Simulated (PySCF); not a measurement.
Gas-phase reaction: CClF3 + 6 Cl ⇌ 3 ClF + CCl4

Method: PySCF energies (xtb for GFN2) plus ideal-gas RRHO corrections (1 bar). The comparison is the NASA 1993 polynomial table, which mixes measured and estimated data. † marks an energy on the PBE0/def2-TZVP geometry and frequencies; other levels use their own. MP2 and CCSD(T) freeze the core. Open shells (unrestricted): Cl (multiplicity 2, electronic degeneracy 6); the rest are closed-shell singlets. GFN2 has no spin-polarisation term. Spin-orbit splitting is ignored; it lowers the true energy and changes the entropy of Cl. B3LYP is the form with VWN-RPA correlation. MP2 isn't extrapolated to the basis-set limit; its ΔH°(298 K) is -73.6 kJ in def2-SVP and -274.1 kJ in def2-TZVPP. CCSD(T) isn't extrapolated to the basis-set limit; its ΔH°(298 K) is -42.3 kJ in def2-SVP and -208.9 kJ in def2-TZVPP. The harmonic model lacks anharmonicity and excited electronic states, which grow with temperature; levels with a mode under 35 cm⁻¹ are left out. The table's entry may be an old estimate for CClF3, ClF (not checked at source).

```
level                ΔH°(298 K), kJ  minus table  ΔG°(1400 K), kJ
-------------------  --------------  -----------  ---------------
table                        -266.6            -            191.6
B3LYP/def2-TZVP†             -225.1         41.5            251.7
CCSD(T)/def2-SVP†             -42.3        224.3            434.5
CCSD(T)/def2-TZVPP†          -208.9         57.7            267.9
GFN2-xTB                     -536.8       -270.2            -71.4
HF/def2-TZVP†                 304.6        571.2            781.3
M06-2X/def2-TZVP†            -270.3         -3.7            206.5
MP2/def2-SVP†                 -73.6        193.0            403.2
PBE0/def2-TZVP               -272.1         -5.5            204.7
r2SCAN/def2-TZVP†            -273.9         -7.3            202.9
LDA/def2-TZVP†               -578.2       -311.6           -101.5
ωB97M-V/def2-TZVP†           -300.8        -34.2            176.0
```
